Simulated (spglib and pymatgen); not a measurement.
## Cs₃Sc₂I₉ in P6₃/mmc

Space group P6₃/mmc (No. 194); a = b = 8.507 Å, c = 21.370 Å, α = β = 90.00°, γ = 120.00°

```tsv
atom	site	symmetry	x	y	z
Cs	4f	3m.	0.3333	0.6667	0.0695
Cs	2b	-6m2	0.0000	0.0000	0.2500
Sc	4f	3m.	0.6667	0.3333	0.1586
I	12k	.m.	0.3406	0.1703	0.0896
I	6h	mm2	0.5104	0.0208	0.2500
```

The cell is strained by -3 % along [001]; perpendicular directions and fractional coordinates are kept.

Problem. Give the symmetry of the changed crystal and its independent sites.

Solution. Hexagonal, point group 6/mmm (order 24, from 24), Pearson symbol hP28. Geometry alone; nothing is said of energy. Sites in one of the equivalent settings:

Space group P6₃/mmc (No. 194); a = b = 8.5066 Å, c = 20.7290 Å, α = β = 90.00°, γ = 120.00°

```json
[
 {"atom": "Cs", "site": "4f", "symmetry": "3m.", "x": "0.3333", "y": "0.6667", "z": "0.0695"},
 {"atom": "Cs", "site": "2b", "symmetry": "-6m2", "x": "0.0000", "y": "0.0000", "z": "0.2500"},
 {"atom": "Sc", "site": "4f", "symmetry": "3m.", "x": "0.6667", "y": "0.3333", "z": "0.1586"},
 {"atom": "I", "site": "12k", "symmetry": ".m.", "x": "0.3406", "y": "0.1703", "z": "0.0896"},
 {"atom": "I", "site": "6h", "symmetry": "mm2", "x": "0.5104", "y": "0.0208", "z": "0.2500"}
]
```

The structure is the DFT-relaxed one (GGA, GGA+U or r2SCAN) of Materials Project entry mp-1213817. Analysis: spglib and pymatgen, 0.01 Å.
